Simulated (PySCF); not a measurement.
Ge(Me)2 (C₂H₆Ge), SMILES [Ge]([CH3])[CH3] (connectivity only; charge and spin as stated), neutral, multiplicity 1. Heavy atoms are numbered as in [Ge:1]([CH3:2])[CH3:6]. Hydrogens are named by the atom that carries them.

Geometry optimised at PBE-D3(BJ)/def2-SVP.

Computed with PBE0/pcSseg-1 in PySCF.

GIAO shieldings, no solvent; atoms alike by connectivity are averaged. δ = σ(ref) − σ: ⁷³Ge against GeH4 (σ = 1658.3 ppm); ¹³C against TMS (σ = 186.3 ppm); ¹H against TMS (σ = 31.56 ppm), references at their B3LYP-D3(BJ)/def2-TZVP geometries, non-relativistic.

| nucleus | atoms | count | δ (ppm) |
|---|---|---|---|
| ⁷³Ge | Ge1 | 1 | 2103.5 |
| ¹³C | C2 (CH3) | 2 | 47.9 |
| ¹H | H on C2 | 6 | 2.41 |
